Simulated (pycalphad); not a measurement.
**Phase fractions of Mg-9.61Al-0.49Cu-7.36Li (at.%)**

Source of the numbers: pycalphad with the COST 507 light-alloy database (1999); pressure 1 atm. The database dates from 1999; later assessments differ in places, in temperatures and in the compounds included. Not assessed as a whole: an extrapolation from subsystems, which can miss ternary compounds. Phase fractions are per mole of atoms. Kinetics are ignored, which matters at the lower temperatures.

| T (K) | LIQUID | HCP_A3 | LAVES_C36 | QPHASE | ALLI | TAU |
|---|---|---|---|---|---|---|
| 850 | 1.000 | - | - | - | - | - |
| 825 | 0.662 | 0.338 | - | - | - | - |
| 800 | 0.463 | 0.537 | - | - | - | - |
| 775 | 0.338 | 0.662 | - | - | - | - |
| 750 | 0.251 | 0.749 | - | - | - | - |
| 725 | 0.188 | 0.812 | - | - | - | - |
| 700 | 0.085 | 0.904 | 0.011 | - | - | - |
| 675 | - | 0.974 | - | 0.026 | - | - |
| 650 | - | 0.952 | - | 0.026 | 0.022 | - |
| 625 | - | 0.925 | - | 0.026 | 0.049 | - |
| 600 | - | 0.901 | - | 0.026 | 0.072 | - |
| 575 | - | 0.882 | - | 0.026 | 0.092 | - |
| 550 | - | 0.867 | - | 0.026 | 0.107 | - |
| 525 | - | 0.855 | - | 0.026 | 0.119 | - |
| 500 | - | 0.845 | - | 0.026 | 0.129 | - |
| 475 | - | 0.838 | - | 0.026 | 0.136 | - |
| 450 | - | 0.833 | - | 0.026 | 0.141 | - |
| 425 | - | 0.826 | - | 0.018 | 0.144 | 0.012 |
| 400 | - | 0.820 | - | 0.009 | 0.146 | 0.025 |
| 375 | - | 0.816 | - | trace | 0.147 | 0.037 |
| 350 | - | 0.814 | - | - | 0.148 | 0.038 |

Database names, with the compositions (at.%) that they take in these runs: LAVES_C36: Al 37 Mg 33 Cu 30; QPHASE: Al 44 Mg 37 Cu 19; ALLI: Al 49-51 Li 49 Mg 0-2; TAU: Al 47 Mg 40 Cu 12. HCP_A3 is hcp.
